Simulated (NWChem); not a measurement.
```
             SMILES           formula       geometry optimised at
-  ----------------  ----------------  --------------------------
A  [SiH2](C=C(F)F)F          C2H3F3Si  B3LYP/6-31G* (spherical d)
B  F/C=C(/F)[SiH2]F          C2H3F3Si  B3LYP/6-31G* (spherical d)
C        CN(C)[SiH]  C2H7NSi, singlet  B3LYP/6-31G* (spherical d)
D      C/N=C\[SiH3]           C2H7NSi  B3LYP/6-31G* (spherical d)
```

**Question.** Rank by dipole moment, lowest first, as NWChem gives it at r2SCAN/def2-TZVP. Flexible species stand in one conformer each, which need not be the lowest.

**Answer.** A (0.62 D), D (0.99 D), B (1.45 D), C (2.41 D)
